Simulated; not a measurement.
# Te on Cr(110): change of the work function

Wanted: Δφ(θ) for Te/Cr(110), starting from the top site.

Calculated with an electronic-structure code; plane-wave DFT, RPBE, built-in PAW.

### 1. Set-up

The cell holds 4 atoms: 4 Cr. Cell: a = 2.494 Å, b = 2.494 Å, c = 24.109 Å, α = 90.0°, β = 90.0°, γ = 70.5°. Vacuum lies along c.

### 2. The clean slab

The bare slab comes first, as the zero from which every change is counted. The two lowest layers are held at bulk places and the upper ones relax. The dipole correction removes the false field that a one-sided slab makes across the periodic vacuum, so each face gets a flat vacuum level of its own.

Input file input.yaml:

```yaml
crystal:
  lattice:
    - [2.0364675298, -1.44, 0.0]
    - [2.0364675298, 1.44, 0.0]
    - [0.0, 0.0, 24.1094025895]
  atoms:
    - { symbol: Cr, position: [0.0, 0.0, 0.3732983415] }
    - { symbol: Cr, position: [0.5, 0.5, 0.4577661138] }
    - { symbol: Cr, position: [0.0, 0.0, 0.5422338862] }
    - { symbol: Cr, position: [0.5, 0.5, 0.6267016585] }
kpoints:
  mp_grid: { grid: [13, 13, 1] }
hamiltonian:
  xc: rpbe
scf:
  occupations: { method: fermi_dirac, width: 0.1 }
  convergence: { dr2_threshold: 1.0e-08 }
efield:
  axis: 3
  dipole_correction: true
  ramp_position: 0.97
  ramp_width: 0.06
relax:
  f_tol: 0.02
  max_steps: 60
  constraints: [{ sites: [0, 1] }]
output:
  write_potential: true
  write_density: true
  volumetric_format: npy
```

Started as:

```sh
dft run input.yaml --threads 4 --pin off --max-ram 12288MiB --backend cpu --events-out ev --progress --plain --runs-dir out
```

Numbers of over 12 decimals in the logs are rounded to 6 here.

Output:

```text
Engine: dft, aarch64-unknown-linux-gnu
Pseudopotentials: kind: paw
Pseudopotential: Cr, paw, valence charge 14, recommended cutoff 420 eV (normal), Cr.paw
Functional definition: RPBE
  parameter kappa = 0.804
  parameter beta = 0.066725
  exchange = rpbe_x(kappa = kappa, mu = beta*pi^2/3)
  correlation = pbe_c(beta = beta)
Crystal: 4 atoms, lattice volume = 141.402 Å³
Basis set: ecut = 420 eV, 2751 PW (Γ), exchange–correlation on 36×36×324 points (8 copies of the dense FFT grid, shifted against one another)
Bands: 34, of which v1, the nominal top of the filled ones, is band 28 counted from 1 (27 counted from 0)
Symmetry: 4 space group operations
k-points: 49 of 169
Non-local potential: Cr, projectors of the file, l = 0: 3, l = 1: 2, l = 2: 3, l = 3: 1
PAW form: soft (Blöchl's): semilocal exchange-correlation on the pseudo side does not see the compensation charge
PAW frozen core: Cr, regenerated for the run's functional, and the local potential with it (the file was generated under x = pbe(κ = 0.804, μ = 0.219515), c = pbe(β = 0.066725))
PAW one-centre angular grid: Cr, 590 points (default); XC on 64 Gauss nodes
Initial density: superposition of atomic densities (neutral atoms: chi_scale 0, normalization atom), corrected by the library's trained network
Initial wavefunctions: pseudopotential atomic-orbital guess
Functional: x = rpbe, c = pbe(β = 0.066725)
SCF iter   1: F=—  HF=-13526.690885 eV  |F-HF|=—  |Δ(HF+E_count)|=         —  Δρ=2.57e-3  dr2=4.79e-2  ethr=1.77e-3  p=0.000 e·Å  D=3.33e-13 V/Å  ΔV_dip=-0.00 eV  dr2_dipole=4.14e-9  V_vac-E_F(+/−)=4.34/4.34 eV  ⟨swp⟩=7.9  Hψ=16640  notcnv=0
efield: sawtooth ramp at fractional position 0.9700 (set: `efield.ramp_position`, or a place that a band, a saddle search or an elastic batch's reference lends), width 0.0600; the density the first Hamiltonian is built on has a dipole p = 0.000 e·Å; the dipole correction subtracts the counter field D = 3.33e-13 V/Å, which shifts the + side's vacuum level by -0.00 eV against the − side's; the planar-averaged density in the ramp window peaks in size at 2.1e-5 e/Å³
automatic band count: the SCF goes on with 40 bands, as 34 were too few: the levels above may hold too much charge
preconditioner: auto → LDOS  [metal: Δε(μ)=0.012 eV  Ē_g=4.006 eV  σ=0.100 eV  W_gap=0.03  n_scr=16 (ndim 8)  ℏωp=15.3 eV  f_vac=0.593  D(μ)=4.70/eV (n_scr^D=18)  β→1.0]
SCF iter   2: F=—  HF=-13526.698893 eV  |F-HF|=—  |Δ(HF+E_count)|=   8.01e-3  Δρ=3.83e-3  dr2=1.92e-2  ethr=8.56e-5  p=-0.000 e·Å  D=-3.34e-5 V/Å  ΔV_dip=0.00 eV  dr2_dipole=6.36e-8  V_vac-E_F(+/−)=4.67/4.67 eV  ⟨swp⟩=3.0  Hψ=4755  notcnv=0
SCF iter   3: F=—  HF=-13526.693670 eV  |F-HF|=—  |Δ(HF+E_count)|=   5.22e-3  Δρ=9.61e-4  dr2=2.12e-3  ethr=3.44e-5  p=-0.000 e·Å  D=-3.04e-6 V/Å  ΔV_dip=0.00 eV  dr2_dipole=1.60e-8  V_vac-E_F(+/−)=4.66/4.66 eV  ⟨swp⟩=2.6  Hψ=3909  notcnv=0
SCF iter   4: F=—  HF=-13526.693641 eV  |F-HF|=—  |Δ(HF+E_count)|=   2.90e-5  Δρ=2.40e-4  dr2=3.27e-4  ethr=3.79e-6  p=0.000 e·Å  D=6.02e-6 V/Å  ΔV_dip=-0.00 eV  dr2_dipole=3.16e-9  V_vac-E_F(+/−)=4.70/4.70 eV  ⟨swp⟩=1.9  Hψ=2382  notcnv=0
SCF iter   5: F=—  HF=-13526.693704 eV  |F-HF|=—  |Δ(HF+E_count)|=   6.30e-5  Δρ=1.42e-4  dr2=7.65e-5  ethr=5.84e-7  p=0.000 e·Å  D=3.43e-6 V/Å  ΔV_dip=-0.00 eV  dr2_dipole=8.43e-8  V_vac-E_F(+/−)=4.75/4.75 eV  ⟨swp⟩=2.2  Hψ=2656  notcnv=0
SCF iter   6: F=—  HF=-13526.693612 eV  |F-HF|=—  |Δ(HF+E_count)|=   9.13e-5  Δρ=9.65e-5  dr2=2.76e-5  ethr=1.37e-7  p=0.000 e·Å  D=4.12e-6 V/Å  ΔV_dip=-0.00 eV  dr2_dipole=1.57e-8  V_vac-E_F(+/−)=4.76/4.76 eV  ⟨swp⟩=2.2  Hψ=2632  notcnv=0
SCF iter   7: F=—  HF=-13526.693620 eV  |F-HF|=—  |Δ(HF+E_count)|=   8.09e-6  Δρ=2.90e-5  dr2=1.62e-6  ethr=4.93e-8  p=0.000 e·Å  D=8.47e-7 V/Å  ΔV_dip=-0.00 eV  dr2_dipole=3.28e-9  V_vac-E_F(+/−)=4.76/4.76 eV  ⟨swp⟩=2.0  Hψ=2616  notcnv=0
SCF iter   8: F=—  HF=-13526.693609 eV  |F-HF|=—  |Δ(HF+E_count)|=   1.19e-5  Δρ=1.12e-5  dr2=2.33e-7  ethr=2.90e-9  p=0.000 e·Å  D=1.66e-6 V/Å  ΔV_dip=-0.00 eV  dr2_dipole=1.09e-8  V_vac-E_F(+/−)=4.76/4.76 eV  ⟨swp⟩=2.6  Hψ=3169  notcnv=0
SCF iter   9: F=—  HF=-13526.693609 eV  |F-HF|=—  |Δ(HF+E_count)|=   8.12e-8  Δρ=4.35e-6  dr2=4.00e-8  ethr=4.17e-10  p=0.000 e·Å  D=6.42e-8 V/Å  ΔV_dip=-0.00 eV  dr2_dipole=5.59e-10  V_vac-E_F(+/−)=4.76/4.76 eV  ⟨swp⟩=3.0  Hψ=3740  notcnv=0
SCF iter  10: F=—  HF=-13526.693609 eV  |F-HF|=—  |Δ(HF+E_count)|=   2.85e-8  Δρ=1.97e-6  dr2=1.03e-8  ethr=1.79e-11  p=0.000 e·Å  D=1.48e-7 V/Å  ΔV_dip=-0.00 eV  dr2_dipole=1.44e-11  V_vac-E_F(+/−)=4.76/4.76 eV  ⟨swp⟩=10.0  Hψ=11844  notcnv=0
SCF iter  11: F=-13526.693609 eV  HF=-13526.693609 eV  |F-HF|=9.19e-10  |Δ(HF+E_count)|=   6.87e-9  Δρ=4.80e-7  dr2=5.22e-10  ethr=1.79e-11  p=0.000 e·Å  D=4.38e-9 V/Å  ΔV_dip=-0.00 eV  dr2_dipole=3.80e-11  V_vac-E_F(+/−)=4.76/4.76 eV  ⟨swp⟩=8.9  Hψ=10204  notcnv=0
SCF 1 converged in 11 iterations: F = -13526.693609 eV  dr2 = 5.22e-10
  greatest PAW one-centre occupation: 1.000 electrons in one spin orbital (limit 2), on the Cr atom at site 2 (counted from 0), in its partial waves of l = 0
relax step   1: F+E_penalty+E_count = -13526.69360868 eV  Δ(F+E_penalty+E_count) = +0.000e0 eV  max|allowed force component| = 5.365e-1 eV/Å  Δτ_max = 0.0000 Å  (11 SCF iters, accepted)
Bands: 40, of which v1, the nominal top of the filled ones, is band 28 counted from 1 (27 counted from 0)
Initial density: handed on by an earlier stage of this run
Initial wavefunctions: those handed on with the density
iter 1 solved again at ethr=4.82e-4 eV; its pass at ethr=3.10e-3 eV (dr2=2.70e-1 eV) is discarded
SCF iter   1: F=—  HF=-13526.726410 eV  |F-HF|=—  |Δ(HF+E_count)|=         —  Δρ=8.08e-3  dr2=2.49e-1  ethr=4.82e-4  p=-0.000 e·Å  D=-3.39e-7 V/Å  ΔV_dip=0.00 eV  dr2_dipole=1.07e-2  V_vac-E_F(+/−)=4.77/4.77 eV  ⟨swp⟩=1.3  Hψ=6648  notcnv=0
efield: sawtooth ramp at fractional position 0.9700 (set: `efield.ramp_position`, or a place that a band, a saddle search or an elastic batch's reference lends), width 0.0600; the density the first Hamiltonian is built on has a dipole p = -0.000 e·Å; the dipole correction subtracts the counter field D = -3.39e-7 V/Å, which shifts the + side's vacuum level by +0.00 eV against the − side's; the planar-averaged density in the ramp window peaks in size at 2.7e-6 e/Å³
preconditioner: auto → LDOS  [metal: Δε(μ)=0.033 eV  Ē_g=4.058 eV  σ=0.100 eV  W_gap=0.08  n_scr=16 (ndim 8)  ℏωp=15.3 eV  f_vac=0.595  D(μ)=4.85/eV (n_scr^D=18)  β→1.0]
[...]
SCF iter   6: F=—  HF=-13526.716322 eV  |F-HF|=—  |Δ(HF+E_count)|=   1.45e-5  Δρ=2.02e-4  dr2=7.38e-5  ethr=2.27e-7  p=0.002 e·Å  D=2.52e-3 V/Å  ΔV_dip=-0.06 eV  dr2_dipole=4.84e-6  V_vac-E_F(+/−)=4.71/4.77 eV  ⟨swp⟩=2.0  Hψ=2597  notcnv=0
SCF iter   7: F=—  HF=-13526.716287 eV  |F-HF|=—  |Δ(HF+E_count)|=   3.55e-5  Δρ=7.54e-5  dr2=1.06e-5  ethr=1.32e-7  p=0.002 e·Å  D=2.55e-3 V/Å  ΔV_dip=-0.06 eV  dr2_dipole=6.25e-7  V_vac-E_F(+/−)=4.71/4.77 eV  ⟨swp⟩=2.0  Hψ=2484  notcnv=0
SCF iter   8: F=—  HF=-13526.716279 eV  |F-HF|=—  |Δ(HF+E_count)|=   7.98e-6  Δρ=1.27e-5  dr2=5.64e-7  ethr=1.89e-8  p=0.002 e·Å  D=2.59e-3 V/Å  ΔV_dip=-0.06 eV  dr2_dipole=6.08e-8  V_vac-E_F(+/−)=4.71/4.77 eV  ⟨swp⟩=2.0  Hψ=2859  notcnv=0
SCF iter   9: F=—  HF=-13526.716277 eV  |F-HF|=—  |Δ(HF+E_count)|=   1.90e-6  Δρ=1.13e-5  dr2=3.29e-7  ethr=1.01e-9  p=0.002 e·Å  D=2.60e-3 V/Å  ΔV_dip=-0.06 eV  dr2_dipole=5.58e-8  V_vac-E_F(+/−)=4.71/4.77 eV  ⟨swp⟩=2.9  Hψ=4073  notcnv=0
SCF iter  10: F=—  HF=-13526.716277 eV  |F-HF|=—  |Δ(HF+E_count)|=   4.24e-8  Δρ=3.46e-6  dr2=1.79e-8  ethr=5.88e-10  p=0.002 e·Å  D=2.60e-3 V/Å  ΔV_dip=-0.06 eV  dr2_dipole=2.54e-9  V_vac-E_F(+/−)=4.71/4.77 eV  ⟨swp⟩=1.4  Hψ=2068  notcnv=0
SCF iter  11: F=-13526.716277 eV  HF=-13526.716277 eV  |F-HF|=1.56e-9  |Δ(HF+E_count)|=   2.29e-8  Δρ=1.23e-6  dr2=2.71e-9  ethr=1.79e-11  p=0.002 e·Å  D=2.61e-3 V/Å  ΔV_dip=-0.06 eV  dr2_dipole=3.38e-11  V_vac-E_F(+/−)=4.71/4.77 eV  ⟨swp⟩=9.8  Hψ=11715  notcnv=0
SCF 2 converged in 11 iterations: F = -13526.716277 eV  dr2 = 2.71e-9
relax step   2: F+E_penalty+E_count = -13526.71627704 eV  Δ(F+E_penalty+E_count) = -2.267e-2 eV  max|allowed force component| = 2.579e-1 eV/Å  Δτ_max = 0.0635 Å  (11 SCF iters, accepted)
SCF iter   1: F=—  HF=-13526.725772 eV  |F-HF|=—  |Δ(HF+E_count)|=         —  Δρ=4.66e-3  dr2=7.18e-2  ethr=1.64e-3  p=0.002 e·Å  D=2.61e-3 V/Å  ΔV_dip=-0.06 eV  dr2_dipole=2.60e-4  V_vac-E_F(+/−)=4.72/4.78 eV  ⟨swp⟩=3.3  Hψ=3786  notcnv=0
efield: sawtooth ramp at fractional position 0.9700 (set: `efield.ramp_position`, or a place that a band, a saddle search or an elastic batch's reference lends), width 0.0600; the density the first Hamiltonian is built on has a dipole p = 0.002 e·Å; the dipole correction subtracts the counter field D = 2.61e-3 V/Å, which shifts the + side's vacuum level by -0.06 eV against the − side's; the planar-averaged density in the ramp window peaks in size at 6.0e-6 e/Å³
preconditioner: auto → LDOS  [metal: Δε(μ)=0.018 eV  Ē_g=4.082 eV  σ=0.100 eV  W_gap=0.04  n_scr=16 (ndim 8)  ℏωp=15.3 eV  f_vac=0.595  D(μ)=4.74/eV (n_scr^D=18)  β→1.0]
SCF iter   2: F=—  HF=-13526.723421 eV  |F-HF|=—  |Δ(HF+E_count)|=   2.35e-3  Δρ=2.84e-3  dr2=1.85e-2  ethr=1.28e-4  p=0.004 e·Å  D=4.90e-3 V/Å  ΔV_dip=-0.12 eV  dr2_dipole=1.04e-4  V_vac-E_F(+/−)=4.66/4.78 eV  ⟨swp⟩=1.7  Hψ=2617  notcnv=0
SCF iter   3: F=—  HF=-13526.722307 eV  |F-HF|=—  |Δ(HF+E_count)|=   1.11e-3  Δρ=1.12e-3  dr2=2.28e-3  ethr=3.31e-5  p=0.004 e·Å  D=4.68e-3 V/Å  ΔV_dip=-0.11 eV  dr2_dipole=1.24e-4  V_vac-E_F(+/−)=4.66/4.78 eV  ⟨swp⟩=2.0  Hψ=2542  notcnv=0
SCF iter   4: F=—  HF=-13526.722087 eV  |F-HF|=—  |Δ(HF+E_count)|=   2.20e-4  Δρ=2.80e-4  dr2=2.41e-4  ethr=4.07e-6  p=0.004 e·Å  D=4.57e-3 V/Å  ΔV_dip=-0.11 eV  dr2_dipole=3.32e-5  V_vac-E_F(+/−)=4.66/4.78 eV  ⟨swp⟩=2.3  Hψ=2777  notcnv=0
SCF iter   5: F=—  HF=-13526.722068 eV  |F-HF|=—  |Δ(HF+E_count)|=   1.93e-5  Δρ=8.45e-5  dr2=2.64e-5  ethr=4.31e-7  p=0.004 e·Å  D=4.64e-3 V/Å  ΔV_dip=-0.11 eV  dr2_dipole=5.29e-6  V_vac-E_F(+/−)=4.66/4.77 eV  ⟨swp⟩=2.9  Hψ=2866  notcnv=0
SCF iter   6: F=—  HF=-13526.722050 eV  |F-HF|=—  |Δ(HF+E_count)|=   1.73e-5  Δρ=5.32e-5  dr2=4.53e-6  ethr=4.72e-8  p=0.004 e·Å  D=4.72e-3 V/Å  ΔV_dip=-0.11 eV  dr2_dipole=1.26e-7  V_vac-E_F(+/−)=4.66/4.77 eV  ⟨swp⟩=2.1  Hψ=2697  notcnv=0
SCF iter   7: F=—  HF=-13526.722043 eV  |F-HF|=—  |Δ(HF+E_count)|=   7.85e-6  Δρ=1.60e-5  dr2=5.55e-7  ethr=8.08e-9  p=0.004 e·Å  D=4.73e-3 V/Å  ΔV_dip=-0.11 eV  dr2_dipole=2.71e-8  V_vac-E_F(+/−)=4.66/4.77 eV  ⟨swp⟩=2.0  Hψ=2829  notcnv=0
SCF iter   8: F=—  HF=-13526.722043 eV  |F-HF|=—  |Δ(HF+E_count)|=   3.64e-7  Δρ=1.33e-5  dr2=3.06e-7  ethr=9.91e-10  p=0.004 e·Å  D=4.78e-3 V/Å  ΔV_dip=-0.12 eV  dr2_dipole=3.62e-8  V_vac-E_F(+/−)=4.66/4.77 eV  ⟨swp⟩=2.3  Hψ=2945  notcnv=0
SCF iter   9: F=—  HF=-13526.722043 eV  |F-HF|=—  |Δ(HF+E_count)|=   1.79e-8  Δρ=3.29e-6  dr2=2.37e-8  ethr=5.46e-10  p=0.004 e·Å  D=4.79e-3 V/Å  ΔV_dip=-0.12 eV  dr2_dipole=2.44e-9  V_vac-E_F(+/−)=4.66/4.77 eV  ⟨swp⟩=2.2  Hψ=2646  notcnv=0
SCF iter  10: F=-13526.722043 eV  HF=-13526.722043 eV  |F-HF|=1.46e-10  |Δ(HF+E_count)|=   1.66e-9  Δρ=1.18e-6  dr2=6.74e-9  ethr=1.79e-11  p=0.004 e·Å  D=4.80e-3 V/Å  ΔV_dip=-0.12 eV  dr2_dipole=8.28e-10  V_vac-E_F(+/−)=4.66/4.77 eV  ⟨swp⟩=9.9  Hψ=12075  notcnv=0
SCF 3 converged in 10 iterations: F = -13526.722043 eV  dr2 = 6.74e-9
relax step   3: F+E_penalty+E_count = -13526.72204299 eV  Δ(F+E_penalty+E_count) = -5.766e-3 eV  max|allowed force component| = 1.184e-2 eV/Å  Δτ_max = 0.0378 Å  (10 SCF iters, accepted)
NSCF: frozen V_eff on 49 k-points
the band table was solved once a step of the walk had ended and its energy, with any forces and stress, was formed, with the checks that follow a solve (8666 applications of the Hamiltonian). They found nothing against the state; the energy, forces and stress were not computed again (output.eigenvalues in the input reference)
SCF converged after 10 iterations
Free energy (F): -13526.722043 eV
Harris-Foulkes:  -13526.722043 eV  (|F-HF|=1.46e-10)
Internal energy: -13526.565699 eV  (E = F + TS)
E sigma→0 (E₀):  -13526.643871 eV
Entropy (-TS):   -0.156344 eV (-39.086 meV/atom)
Fermi energy:    3.356683 eV
Dipole field:    D = 0.004750 V/Å  (p = 0.003712 e·Å, saw-weighted, corrected)
Work function:   Φ+ = 4.6591 eV   Φ− = 4.7736 eV
Levels:          The Fermi level and band energies are counted from a zero that moves with the ramp; work functions are not
--- Per-component energies (eV) ---
  E_band       = -1473.090538
  E_kinetic    = 1367.720404
  E_local      = -93131.091279  (includes V_loc(G=0)·N_el)
  E_nonlocal   = 311.991468
  E_hartree    = 45822.449922
  E_xc         = -557.327634
  E_vxc        = -709.523764  (∫ρ·V_xc dr)
  E_paw        = -4798.103953  (= ΣΔE_a)
  E_vpaw       = -957.083947  (= ΣTr[D̂ρ^β])
  E_aug_tail   = 0.001502  (compensation charges beyond the density's cutoff)
  E_efield     = 0.000009  (sawtooth field / dipole correction)
  E_vefield    = 0.006637  (∫n·V_field dr)
  E_ewald      = 37457.996969
  E_core_change = -0.203106  (= ΣΔE_core)
  E_smearing   = -0.156344  (= −TS)
  E_closure    = -0.000000  (closes the sum)
  Σ components = -13526.722043   (vs F -13526.722043, Δ=0.00e0)
--- Forces (eV/Å), atoms counted from 1 ---
  atom   1  Cr     0.00000000     0.00000000     0.50702202
  atom   2  Cr    -0.00000000     0.00000000    -0.50042993
  atom   3  Cr    -0.00000000     0.00000000    -0.01183820
  atom   4  Cr     0.00000000     0.00000000     0.00525563
  max |Σ_I F_I| component: 9.52e-6 eV/Å
--- Band table (eV; the first three rows and the last of 49) ---
  k-point 0: bands = [... 24 lower, 2.3847, 2.4222, 2.5170, 2.6839, 3.2414, 3.6154, 4.1157, 4.1979, ... 8 higher]
  k-point 1: bands = [... 24 lower, 2.2642, 2.4034, 2.5827, 2.8179, 3.0583, 3.5992, 3.8181, 4.1298, ... 8 higher]
  k-point 2: bands = [... 24 lower, 2.1542, 2.2754, 2.5392, 2.7995, 3.0748, 3.2651, 4.0357, 4.0736, ... 8 higher]
  k-point 48: bands = [... 24 lower, 2.2329, 3.5398, 3.6779, 4.1870, 4.2689, 4.3758, 4.8523, 5.2196, ... 8 higher]
--- Relaxed structure (3 steps of the walk, 3 accepted, 0 SCFs on fresh bases) ---
  F+E_penalty+E_count = -13526.72204299 eV   max|allowed force component| = 1.184e-2 eV/Å
  atoms:
    - { symbol: Cr, position: [0.0, 0.0, 0.3732983415] }
    - { symbol: Cr, position: [0.500000, 0.500000, 0.4577661138] }
    - { symbol: Cr, position: [0, 0, 0.542310] }
    - { symbol: Cr, position: [0.500000, 0.500000, 0.622496] }
```

Wall time 27 s (4 threads of Arm Neoverse V1, shared host); peak memory 0.55 GiB; 1.7 min of CPU time.

This run has no spin polarisation, although Cr can carry a moment.

The steps of the relaxation:

| step | energy less that of the first step (eV) | largest force component (eV/Å) |
| --- | --- | --- |
| 1 | 0.0000 | 0.5365 |
| 2 | -0.0227 | 0.2579 |
| 3 | -0.0284 | 0.0118 |

Forces are held to the 4 operations that the run works with; a distortion that breaks them can't arise in this run.

The atoms that moved most (Å):

| atom | dx | dy | dz | length |
| --- | --- | --- | --- | --- |
| Cr4 | 0.000 | 0.000 | -0.101 | 0.101 |

The relaxed structure:

```xyz
4
Lattice="2.0365 -1.4400 0.0000 2.0365 1.4400 0.0000 0.0000 0.0000 24.1094" Properties=species:S:1:pos:R:3
Cr    0.0000    0.0000    9.0000
Cr    2.0365    0.0000   11.0365
Cr    0.0000    0.0000   13.0748
Cr    2.0365    0.0000   15.0080
```

Numbers from this step:

```yaml
energy_at_zero_smearing: -13526.6439 eV
work_function_upper_face: 4.659 eV
work_function_lower_face: 4.774 eV
dipole_along_the_normal: 0.003712 e·Å
step_between_the_vacuum_levels: -0.1145 eV
```

Running mean over 2.036 Å of the planar mean; the ramp of the sawtooth is left out. The electron's electrostatic potential energy less the Fermi level by z:

| z (Å) | electron's electrostatic potential energy less the Fermi level (eV) |
| --- | --- |
| 3 | 4.77 |
| 4 | 4.77 |
| 5 | 4.76 |
| 6 | 4.67 |
| 7 | 3.71 |
| 8 | -3.44 |
| 9 | -9.63 |
| 10 | -9.88 |
| 11 | -10.00 |
| 12 | -10.0 |
| 13 | -10.1 |
| 14 | -10.9 |
| 15 | -9.81 |
| 16 | -3.57 |
| 17 | 3.58 |
| 18 | 4.55 |
| 19 | 4.65 |
| 20 | 4.66 |
| 21 | 4.66 |

The relaxation took 3 steps and lowered the energy by 0.028 eV; the largest force on the free atoms ends at 0.012 eV/Å.

The work function of the upper face is 4.66 eV.

(Continued in part 2 of 6.)

[Logs are printed without paths, hosts, clocks, repeated set-up lines and the standing remarks that a program may print on its own settings, such as how far it seeks lower states.]

[Hosts, paths, dates, database ids (printed as entryN), source tags and the programs' standing remarks are cut or masked in the printed files.]

[Maps of the electrostatic potential energy from the program leave out the sawtooth potential of an applied field or a dipole correction, so their vacuum need not be flat; planar profiles and work functions include it.]
